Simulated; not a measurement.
Checking a run of the unnamed code on Ti2Cd (I4/mmm, 3 atoms in the cell). The aim is a self-consistent single point with DFT, LDA (PW92), plane waves, default PAW files made with PBE.

Input:

Input for a build of the unnamed code from before 0.2:
```yaml
# Ti2Cd
crystal:
  lattice:
    - [-1.432500, 1.432500, 6.710000]
    - [1.432500, -1.432500, 6.710000]
    - [1.432500, 1.432500, -6.710000]
  atoms:
    - { symbol: Ti, position: [0.324000, 0.324000, 0.000000] }
    - { symbol: Ti, position: [0.676000, 0.676000, 0.000000] }
    - { symbol: Cd, position: [0.000000, 0.000000, 0.000000] }
basis:
  ecutwfc: 40
kpoints:
  mp_grid:
    grid: [17, 17, 17]
hamiltonian:
  xc: lda
  pseudopotentials:
    kind: paw
scf:
  occupations:
    method: fermi_dirac
    width: 0.0037 Ry
output:
  forces: true
  eigenvalues: true
  stress: true
```

Log, with long lists cut:

```
WARN basis.ecutwfc = 40 eV is below the records' recommended cutoff, and the density's cutoff is lower with it unless basis.ecutrho_ratio is high enough to …
   [... lines left out ...]
Pseudopotentials: kind: paw
Pseudopotential: Ti, paw, valence charge 12
Pseudopotential: Cd, paw, valence charge 20
Crystal: 3 atoms, lattice volume = 55.077 Å³
Basis set: ecut = 40 eV, 43 PW (Γ), FFT grids on a1+a3, a2+a3, a3
Bands: 24, of which v1, the nominal top of the filled ones, is band 22 counted from 1 (21 counted from 0)
Symmetry: 16 space group operations
Space group: I4/mmm (ITA 139), of the structure as read, at distance tolerance 3.8e-5 Å
k-points: 405 of 4913
PAW frozen core: Ti, regenerated for the run's functional, and the local potential with it
PAW frozen core: Cd, regenerated for the run's functional, and the local potential with it
Initial density: superposition of atomic densities (neutral atoms: chi_scale 0, normalization atom), corrected by the library's trained network
Initial wavefunctions: pseudopotential atomic-orbital guess
Eigensolver: davidson
Functional: x = slater, c = lda
SCF iter   1: F=—  HF=-12053.847763 eV  |F-HF|=—  |Δ(HF+E_count)|=         —  Δρ=1.74e0  dr2=1.66e3  ethr=1.77e-3  ⟨swp⟩=1.0  Hψ=12860  notcnv=0
all-band conjugate gradients solve this SCF's bands
preconditioner: auto → LDOS
SCF iter   2: F=—  HF=-10700.799144 eV  |F-HF|=—  |Δ(HF+E_count)|=    1.35e3  Δρ=2.08e-1  dr2=5.12e1  ethr=1.77e-3  ⟨swp⟩=2.0  Hψ=18505  notcnv=0
   [... lines left out ...]
SCF iter  15: F=-10666.191760 eV  HF=-10666.191760 eV  |F-HF|=1.82e-12  |Δ(HF+E_count)|=  1.82e-12  Δρ=2.55e-8  dr2=1.29e-12  ethr=1.00e-12  ⟨swp⟩=1.0  Hψ=21060  notcnv=0
the bands leave out some 2.781e-2 electrons a cell, over the threshold 1e-3 (scf.eigensolver.empty_state_threshold) …
scf.n_bands, left out: 24 bands are too few, as the levels above may hold too much charge (the free energy left out is about 1.7e-2 eV a cell) …
SCF 1 converged in 15 iterations: F = -10666.191760 eV  dr2 = 1.29e-12
Stability not checked: this state was not tested for a lower state beside it, because too few of the mixer's solves of this state at the end of the SCF gave a …
the SCF continued from solved bands 1 time (scf_continued_from_solved_bands)
Free energy (F): -10666.191760 eV
Internal energy: -10666.177019 eV  (E = F + TS)
E sigma→0 (E₀):  -10666.184390 eV
Entropy (-TS):   -0.014741 eV (-4.914 meV/atom)
Fermi energy:    35.478052 eV
   [... lines left out ...]
--- Stress (GPa, compression-positive) ---
    -4164.595581       0.000000      -0.000000
        0.000000   -4164.595581      -0.000000
       -0.000000      -0.000000   -4442.664473
  P = ⅓ Tr σ = -4257.2852 GPa (-42572.852 kbar)
  The stress holds no Pulay correction (an occupied level lies too near the plane-wave cutoff): it is that at fixed plane waves, as pw.x and ABINIT print it
```

Q: Is this run sound? If not, what is wrong?

A: The run is not sound. The fault is this: a cutoff meant in Ry typed as a bare number, read as eV. A bare number is read in the key's own unit, and eV, Ry (13.6 eV) and Ha (27.2 eV) lie far apart, so the setting ends up far from the one that was meant. To fix it, convert the value to the unit that the key expects. The run converged in 15 iterations without an error; against the sound input the free energy rises by 784 eV/atom, the pressure goes from -8.17 to -4257 GPa and the largest force goes from 0.273 to 11.46 eV/Å. The full log also holds (shortened here): “WARN: step criteria met, but not accepted as converged (bands_taken_in)” and “iter 11 did not close the SCF: its close was put off for the readings that it lacked (scf_convergence_deferred on its scf_iter line)”.

The sound input it was made from differs as follows (other fixes are possible):
```diff
-basis:
-  ecutwfc: 40
```

With that input, the run converged in 7 iterations: free energy E − TS (on the zero of these files) -13018.7395 eV; Fermi level (on the code's own zero) 13.75 eV; pressure -8.17 GPa; largest force (vector length) 0.273 eV/Å (DFT, LDA (PW92), plane waves, default PAW files made with PBE).

On the sound input: the starting cell comes from a database of published, mostly measured structures (it also holds non-ambient and calculated ones), without a prior relaxation at this level. Spin polarisation is off. With a pressure of about -8 GPa the cell is away from its equilibrium volume at this level. The unnamed code's pressure includes its estimate of the finite-basis (Pulay) stress.
